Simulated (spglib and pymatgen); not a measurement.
## Sr2Cu(IO)2 in I4/mmm

Space group I4/mmm (No. 139); a = b = 4.059 Å, c = 20.684 Å, α = β = γ = 90.00°

| atom | site | symmetry | x | y | z |
|---|---|---|---|---|---|
| Sr | 4e | 4mm | 0.0000 | 0.0000 | 0.4187 |
| Cu | 2a | 4/mmm | 0.0000 | 0.0000 | 0.0000 |
| I | 4e | 4mm | 0.0000 | 0.0000 | 0.1665 |
| O | 4c | mmm. | 0.0000 | 0.5000 | 0.0000 |

Task: Expand the sites to the full conventional cell.

Result: 14 atoms, in fractional coordinates:

```csv
atom,x,y,z
Sr,0.0000,0.0000,0.4187
Sr,0.0000,0.0000,0.5813
Sr,0.5000,0.5000,0.0813
Sr,0.5000,0.5000,0.9187
Cu,0.0000,0.0000,0.0000
Cu,0.5000,0.5000,0.5000
I,0.0000,0.0000,0.1665
I,0.0000,0.0000,0.8335
I,0.5000,0.5000,0.3335
I,0.5000,0.5000,0.6665
O,0.0000,0.5000,0.0000
O,0.0000,0.5000,0.5000
O,0.5000,0.0000,0.0000
O,0.5000,0.0000,0.5000
```

Coordinates from mp-549487 of the Materials Project (computed, not measured). By spglib and pymatgen, symprec 0.01 Å.
